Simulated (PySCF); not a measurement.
Gas-phase reaction: TiCl₄ + 6 O → TiO₂ + 4 ClO

Energies from PySCF (xtb for GFN2), thermal terms from the rigid-rotor harmonic-oscillator model, ideal gas at 1 bar. 'Table' is the NASA 1993 thermochemical table (part measured, part estimated). † marks an energy on the PBE0/def2-TZVP geometry and frequencies; other levels use their own. 6-31G* has spherical d functions here. Open shells (unrestricted): O (multiplicity 3, electronic degeneracy 9), ClO (multiplicity 2, electronic degeneracy 4); the rest are closed-shell singlets. GFN2 has no spin-polarisation term. Spin-orbit splitting is ignored; it lowers the true energy and changes the entropy of O, ClO. B3LYP is the form with VWN-RPA correlation. The harmonic model lacks anharmonicity and excited electronic states, which grow with temperature; levels with a mode under 35 cm⁻¹ are left out. Soft modes under 120 cm⁻¹ make the harmonic entropy rough for TiCl₄. The table's entry may be an old estimate for TiO₂, ClO (not checked at source).

ΔH° and ΔS° at 298 K: table -632 kJ, -155 J/K; B3LYP/6-31G* -591 kJ, -156 J/K; B3LYP/def2-TZVP† -653 kJ, -159 J/K; GFN2-xTB -2323 kJ, -165 J/K; PBE0/def2-QZVP† -632 kJ, -159 J/K; PBE0/def2-TZVP -619 kJ, -159 J/K.

### Question
With the heat capacities included, give log10 K at 500, 600, 1600, 1800, 2000 K for each.

### Answer
```json
[
 {"T (K)": "500", "table": "57.7", "B3LYP/6-31G*": "53.3", "B3LYP/def2-TZVP†": "59.6", "GFN2-xTB": "233.8", "PBE0/def2-QZVP†": "57.4", "PBE0/def2-TZVP": "56.1"},
 {"T (K)": "600", "table": "46.5", "B3LYP/6-31G*": "42.8", "B3LYP/def2-TZVP†": "48.1", "GFN2-xTB": "193.2", "PBE0/def2-QZVP†": "46.2", "PBE0/def2-TZVP": "45.1"},
 {"T (K)": "1600", "table": "10.7", "B3LYP/6-31G*": "9.3", "B3LYP/def2-TZVP†": "11.2", "GFN2-xTB": "65.4", "PBE0/def2-QZVP†": "10.5", "PBE0/def2-TZVP": "10.1"},
 {"T (K)": "1800", "table": "8.3", "B3LYP/6-31G*": "7.0", "B3LYP/def2-TZVP†": "8.7", "GFN2-xTB": "56.8", "PBE0/def2-QZVP†": "8.0", "PBE0/def2-TZVP": "7.7"},
 {"T (K)": "2000", "table": "6.3", "B3LYP/6-31G*": "5.2", "B3LYP/def2-TZVP†": "6.6", "GFN2-xTB": "50.0", "PBE0/def2-QZVP†": "6.1", "PBE0/def2-TZVP": "5.7"}
]
```
Ten kJ in ΔG° is worth 1.04 decades in K at 500 K and 0.26 at 2000 K. Holding ΔH° and ΔS° at their 298 K values would give 8.4 (table), 7.3 (B3LYP/6-31G*), 8.8 (B3LYP/def2-TZVP†) at 2000 K.
